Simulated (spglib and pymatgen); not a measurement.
Na$_{2}$LaSiO$_{5}$: one structure

Space group Pnma (No. 62); a = 9.593 Å, b = 7.550 Å, c = 6.750 Å, α = β = γ = 90.00°

| atom | site | symmetry | x | y | z |
|---|---|---|---|---|---|
| Na | 8d | 1 | 0.3340 | 0.0330 | 0.1267 |
| La | 4c | .m. | 0.0447 | 0.7500 | 0.1161 |
| Si | 4c | .m. | 0.1003 | 0.2500 | 0.3168 |
| O | 8d | 1 | 0.0614 | 0.0746 | 0.1800 |
| O | 4c | .m. | 0.0059 | 0.2500 | 0.5220 |
| O | 4c | .m. | 0.2668 | 0.2500 | 0.3709 |
| O | 4c | .m. | 0.2131 | 0.2500 | 0.7903 |

Q: List the spots of the zero-order Laue zone for the beam along [110].

A: one of each Friedel pair, out to 0.56 1/Å (kinematic intensities, thin crystal, no double diffraction; above 0.5 % of the strongest):

```json
[
 {"hkl": "1 -1 1", "g (1/Å)": "0.224", "d (Å)": "4.456", "I (%)": "14"},
 {"hkl": "1 -1 -1", "g (1/Å)": "0.224", "d (Å)": "4.456", "I (%)": "14"},
 {"hkl": "002", "g (1/Å)": "0.296", "d (Å)": "3.375", "I (%)": "16"},
 {"hkl": "2 -2 0", "g (1/Å)": "0.337", "d (Å)": "2.966", "I (%)": "65"},
 {"hkl": "1 -1 2", "g (1/Å)": "0.341", "d (Å)": "2.934", "I (%)": "100"},
 {"hkl": "1 -1 -2", "g (1/Å)": "0.341", "d (Å)": "2.934", "I (%)": "100"},
 {"hkl": "2 -2 1", "g (1/Å)": "0.368", "d (Å)": "2.716", "I (%)": "36"},
 {"hkl": "2 -2 -1", "g (1/Å)": "0.368", "d (Å)": "2.716", "I (%)": "36"},
 {"hkl": "2 -2 2", "g (1/Å)": "0.449", "d (Å)": "2.228", "I (%)": "14"},
 {"hkl": "2 -2 -2", "g (1/Å)": "0.449", "d (Å)": "2.228", "I (%)": "14"},
 {"hkl": "1 -1 3", "g (1/Å)": "0.475", "d (Å)": "2.104", "I (%)": "2.8"},
 {"hkl": "1 -1 -3", "g (1/Å)": "0.475", "d (Å)": "2.104", "I (%)": "2.8"},
 {"hkl": "3 -3 1", "g (1/Å)": "0.527", "d (Å)": "1.898", "I (%)": "24"},
 {"hkl": "3 -3 -1", "g (1/Å)": "0.527", "d (Å)": "1.898", "I (%)": "24"},
 {"hkl": "2 -2 3", "g (1/Å)": "0.558", "d (Å)": "1.793", "I (%)": "16"},
 {"hkl": "2 -2 -3", "g (1/Å)": "0.558", "d (Å)": "1.793", "I (%)": "16"}
]
```

Structure: Materials Project mp-724857, relaxed with DFT. Worked out with spglib and pymatgen to 0.01 Å.
